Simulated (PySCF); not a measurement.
Gas-phase reaction: 2 HCN + 3 C2H6 = 2 N + 2 C4H10 (n-butane)

Computed with PySCF (xtb for GFN2) and rigid-rotor harmonic-oscillator thermochemistry at 1 bar. Table values come from the NASA 1993 polynomials. † marks an energy on the PBE0/def2-TZVP geometry and frequencies; other levels use their own. Open shells (unrestricted): N (multiplicity 4); the rest are closed-shell singlets. GFN2 has no spin-polarisation term. B3LYP is the form with VWN-RPA correlation.

Levels: a) LDA/def2-TZVP†; b) GFN2-xTB; c) ωB97X-V/def2-TZVP†; d) B3LYP/def2-TZVP†; e) BLYP/def2-TZVP†.

Task: Order the levels by the distance of their ΔH°(298 K) from the table for this reaction, closest first.

Result: c (-13 kJ), d (+51 kJ), a (+81 kJ), e (+132 kJ), b (+585 kJ)

The table gives 675 kJ. The order holds for this reaction alone, and for the 1993 entries, some of which have been revised since.
